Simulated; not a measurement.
Run on a (111) slab of ZrB2 (cut from a parent of space group no. 191; 15 atoms in the cell): relaxation of the atoms.

Computed with PBE, PAW files (plane waves).

The change in words: atoms moved at random; scf.convergence.dr2_threshold: default (1e-07 eV) → 0.001 eV; relax: default → atoms; relax.f_tol: default → 0.03 eV/Å. Reference geometry:
```xyz
15
Lattice="5.4046 0.0000 0.0000 2.7023 3.8315 0.0000 0.0000 0.0000 20.5093" Properties=species:S:1:pos:R:3 pbc="T T T"
Zr     3.8261     3.7993     7.7233
Zr     6.5284     3.1641     9.1698
Zr     3.8261     2.5288    10.6163
Zr     6.5284     1.8935    12.0628
Zr     3.8261     1.2582    13.5093
B      2.0246     2.2012     7.0000
B      5.6276     2.2012     7.0000
B      4.7269     1.5659     8.4465
B      2.9254     1.5659     8.4465
B      2.0246     0.9307     9.8930
B      5.6276     0.9307     9.8930
B      4.7269     0.2954    11.3395
B      2.9254     0.2954    11.3395
B      4.7269     3.4916    12.7861
B      2.9254     3.4916    12.7861
```

Reference input (self-consistent single point, DFT, PBE, plane waves, PAW files): basis.ecutwfc = 420 eV; kpoints.mp_grid.grid = 7 7 1; hamiltonian.xc = pbe; hamiltonian.pseudopotentials = {kind: paw} (the program's default PAW files); scf.occupations.method = methfessel_paxton; scf.occupations.width = 0.272 eV. This run's input differs from it in these lines:

Input for the program:
```diff
@@ -7,17 +7,17 @@
   atoms:
-    - { symbol: Zr, position: [0.212139, 0.991609, 0.376576] }
-    - { symbol: Zr, position: [0.795043, 0.825802, 0.447104] }
-    - { symbol: Zr, position: [0.377947, 0.659994, 0.517633] }
-    - { symbol: Zr, position: [0.960850, 0.494187, 0.588162] }
-    - { symbol: Zr, position: [0.543754, 0.328380, 0.658691] }
-    - { symbol: B, position: [0.087354, 0.574513, 0.341309] }
-    - { symbol: B, position: [0.754021, 0.574513, 0.341309] }
-    - { symbol: B, position: [0.670258, 0.408705, 0.411838] }
-    - { symbol: B, position: [0.336924, 0.408705, 0.411838] }
-    - { symbol: B, position: [0.253161, 0.242898, 0.482367] }
-    - { symbol: B, position: [0.919828, 0.242898, 0.482367] }
-    - { symbol: B, position: [0.836065, 0.077091, 0.552896] }
-    - { symbol: B, position: [0.502732, 0.077091, 0.552896] }
-    - { symbol: B, position: [0.418969, 0.911283, 0.623429] }
-    - { symbol: B, position: [0.085635, 0.911283, 0.623429] }
+    - { symbol: Zr, position: [0.214042, 0.994162, 0.378300] }
+    - { symbol: Zr, position: [0.793574, 0.828849, 0.445776] }
+    - { symbol: Zr, position: [0.384067, 0.661199, 0.517228] }
+    - { symbol: Zr, position: [0.955574, 0.491784, 0.588587] }
+    - { symbol: Zr, position: [0.545012, 0.328913, 0.659260] }
+    - { symbol: B, position: [0.089835, 0.577957, 0.341643] }
+    - { symbol: B, position: [0.744027, 0.577152, 0.341247] }
+    - { symbol: B, position: [0.675545, 0.411298, 0.412128] }
+    - { symbol: B, position: [0.342738, 0.406313, 0.411808] }
+    - { symbol: B, position: [0.256662, 0.243525, 0.481285] }
+    - { symbol: B, position: [0.920605, 0.238751, 0.482759] }
+    - { symbol: B, position: [0.833828, 0.075305, 0.552053] }
+    - { symbol: B, position: [0.489663, 0.083167, 0.553641] }
+    - { symbol: B, position: [0.421218, 0.905554, 0.623205] }
+    - { symbol: B, position: [0.088289, 0.905025, 0.622926] }
 basis:
@@ -31,2 +31,5 @@
   occupations: { method: methfessel_paxton, width: 0.272 }
+  convergence: { dr2_threshold: 1.0e-03 eV }
+relax:
+  f_tol: 0.03
 output:
```

Output, abridged:

```
   [... SCF lines of the steps left out ...]
relax step   1: F+E_penalty+E_count = -22483.50880728 eV  Δ(F+E_penalty+E_count) = +0.000e0 eV  max|allowed force component| = 3.000e0 eV/Å  Δτ_max = 0.0000 Å  (9 SCF iters, accepted)
relax step   2: F+E_penalty+E_count = -22484.41024813 eV  Δ(F+E_penalty+E_count) = -9.014e-1 eV  max|allowed force component| = 1.561e0 eV/Å  Δτ_max = 0.1950 Å  (5 SCF iters, accepted)
relax step   3: F+E_penalty+E_count = -22484.64584436 eV  Δ(F+E_penalty+E_count) = -2.356e-1 eV  max|allowed force component| = 8.383e-1 eV/Å  Δτ_max = 0.2000 Å  (5 SCF iters, accepted)
relax step   4: F+E_penalty+E_count = -22484.77366734 eV  Δ(F+E_penalty+E_count) = -1.278e-1 eV  max|allowed force component| = 1.916e-1 eV/Å  Δτ_max = 0.1622 Å  (4 SCF iters, accepted)
relax step   5: F+E_penalty+E_count = -22484.77955818 eV  Δ(F+E_penalty+E_count) = -5.891e-3 eV  max|allowed force component| = 2.751e-2 eV/Å  Δτ_max = 0.0179 Å  (3 SCF iters, accepted)
solved again in the potential of the output density, not every published eigenvalue holds within its bar: 1006 eigenvalues moved, the lowest at band 0 …
Stability not checked (fill_not_monotonic)
Free energy (F): -22484.779558 eV
Internal energy: -22484.785370 eV  (E = F + TS)
E sigma→0 (E₀):  -22484.781011 eV
Entropy (-TS):   0.005812 eV (0.387 meV/atom)
Fermi energy:    3.209321 eV
--- Forces (eV/Å), atoms counted from 1 ---
  atom   1  Zr     0.00276798     0.00112021     0.01688921
   [... lines left out ...]
    - { symbol: B, position: [0.8363607891122126, 0.07678168179339427, 0.552950487544552] }
    - { symbol: B, position: [0.5026482727801378, 0.07687531860545477, 0.5529416915194285] }
    - { symbol: B, position: [0.4188707198219072, 0.9022102550763967, 0.6216951628228587] }
    - { symbol: B, position: [0.09474352731415764, 0.9022348483078843, 0.6216831903927312] }
```

The run converged. 

Summary of the result:
| Item | Value |
|---|---|
| Free energy E − TS (on the zero of these files) | -22484.7796 eV |
| Fermi level (on the code's own zero) | 3.21 eV |
| Pressure averaged over the cell with its vacuum | 0.68 GPa |
| Largest force (vector length) | 0.032 eV/Å |
| Relaxation steps | 5 |

The starting cell comes from a database of computed structures (which also holds hypothetical and non-ambient phases and stackings), without a prior relaxation at this level. The slab is cut from that crystal, and its faces start unrelaxed. Its lattice was rescaled in the plane by a random factor within 2.5 % of one. For this run, on top of that: atoms moved at random. Spin polarisation is off, though cut faces can carry moments; the slab shows no gap. The two faces of this cut differ, and no dipole correction was used.

Cost on one core of a shared machine: roughly 4 min.
